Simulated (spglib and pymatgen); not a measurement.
Space group Cmc2₁ (No. 36); a = 19.284 Å, b = 5.324 Å, c = 5.287 Å, α = β = γ = 90.00°

```tsv
atom	site	symmetry	x	y	z
Ca	4a	m..	0.0000	0.2466	0.7732
Ca	8b	1	0.3150	0.2610	0.2311
Fe	8b	1	0.0986	0.2519	0.2487
O	8b	1	0.1970	0.2080	0.2541
O	8b	1	0.3934	0.0256	0.4731
O	8b	1	0.0870	0.0255	0.5248
O	4a	m..	0.0000	0.3024	0.2432
```

Question: Generate every atomic position in the conventional cell.

Answer: 48 atoms, in fractional coordinates:

```csv
atom,x,y,z
Ca,0.0000,0.2466,0.7732
Ca,0.0000,0.7534,0.2732
Ca,0.5000,0.2534,0.2732
Ca,0.5000,0.7466,0.7732
Ca,0.1850,0.2390,0.7311
Ca,0.1850,0.7610,0.2311
Ca,0.3150,0.2610,0.2311
Ca,0.3150,0.7390,0.7311
Ca,0.6850,0.2610,0.2311
Ca,0.6850,0.7390,0.7311
Ca,0.8150,0.2390,0.7311
Ca,0.8150,0.7610,0.2311
Fe,0.0986,0.2519,0.2487
Fe,0.0986,0.7481,0.7487
Fe,0.4014,0.2481,0.7487
Fe,0.4014,0.7519,0.2487
Fe,0.5986,0.2481,0.7487
Fe,0.5986,0.7519,0.2487
Fe,0.9014,0.2519,0.2487
Fe,0.9014,0.7481,0.7487
O,0.1970,0.2080,0.2541
O,0.1970,0.7920,0.7541
O,0.3030,0.2920,0.7541
O,0.3030,0.7080,0.2541
O,0.6970,0.2920,0.7541
O,0.6970,0.7080,0.2541
O,0.8030,0.2080,0.2541
O,0.8030,0.7920,0.7541
O,0.1066,0.4744,0.9731
O,0.1066,0.5256,0.4731
O,0.3934,0.0256,0.4731
O,0.3934,0.9744,0.9731
O,0.6066,0.0256,0.4731
O,0.6066,0.9744,0.9731
O,0.8934,0.4744,0.9731
O,0.8934,0.5256,0.4731
O,0.0870,0.0255,0.5248
O,0.0870,0.9745,0.0248
O,0.4130,0.4745,0.0248
O,0.4130,0.5255,0.5248
O,0.5870,0.4745,0.0248
O,0.5870,0.5255,0.5248
O,0.9130,0.0255,0.5248
O,0.9130,0.9745,0.0248
O,0.0000,0.3024,0.2432
O,0.0000,0.6976,0.7432
O,0.5000,0.1976,0.7432
O,0.5000,0.8024,0.2432
```

Structure: Materials Project mp-1324016, relaxed with DFT. Worked out with spglib and pymatgen to 0.01 Å.
